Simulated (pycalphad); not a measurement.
CALPHAD calculation (pycalphad, COST 507 light-alloy database (1999)), 1 atm. These are 1990s assessments: newer ones move some temperatures and phases. Amounts are mole fractions of atoms. Kinetics are ignored, which matters at the lower temperatures.

**Question.** Give the equilibrium state of Cu-94.08Cr (wt.%) at 1167 °C.

**Answer.** 
```
T = 1440.00 K, P = 101325 Pa, N = 1 mol of atoms
G = -64961 J/mol, H = 35570 J/mol, S = 69.81 J/(mol K)  (SER reference)
chemical potentials (J/mol): Cu -78578, Cr -64259
phase             fraction      x(Cu)      x(Cr)
BCC_A2              0.9495   4.22e-08     1.0000
LIQUID              0.0505     0.9710     0.0290
```

**Question.** Give the equilibrium state of Cu-94.08Cr (wt.%) at 287 °C.

**Answer.** bcc, fraction 0.951, with >99.99 Cr wt.%; fcc, fraction 0.049, with <0.01 Cr wt.%.

BCC_A2 is bcc.
